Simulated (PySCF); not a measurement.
Gas-phase reaction: SnBr2 + 2 HBr + N2 ⇌ SnBr4 + N2H2

Computed with PySCF and rigid-rotor harmonic-oscillator thermochemistry at 1 bar. † marks an energy on the PBE0/def2-TZVP geometry and frequencies; other levels use their own. MP2 and CCSD(T) freeze the core. All species are closed-shell singlets. Sn: scalar-relativistic def2 core potential, no spin-orbit coupling. Br: all electrons, no relativistic terms. MP2 isn't extrapolated to the basis-set limit; its ΔH°(298 K) is 84.7 kJ in def2-SVP and 82.1 kJ in def2-TZVPP. CCSD(T) isn't extrapolated to the basis-set limit. The harmonic model lacks anharmonicity and excited electronic states, which grow with temperature; levels with a mode under 35 cm⁻¹ are left out. Soft modes under 120 cm⁻¹ make the harmonic entropy rough for SnBr2, SnBr4.

```csv
level,"ΔE electronic, kJ","ΔH°(298 K), kJ","ΔS°(298 K), J/K","ΔG°(1000 K), kJ"
CCSD(T)/def2-SVP†,65,93,-285,377
HF/def2-TZVP†,86,114,-285,398
M06-2X/def2-TZVP†,15,43,-285,327
MP2/def2-SVP†,57,85,-285,369
MP2/def2-TZVPP†,54,82,-285,367
PBE/def2-SVP,40,66,-282,348
PBE0/def2-TZVP,25,53,-285,337
LDA/def2-TZVP†,-26,2,-285,286
ωB97M-V/def2-TZVP†,33,61,-285,345
```
ΔH° is lowest at LDA/def2-TZVP† and highest at HF/def2-TZVP†. No reference value is set beside these.
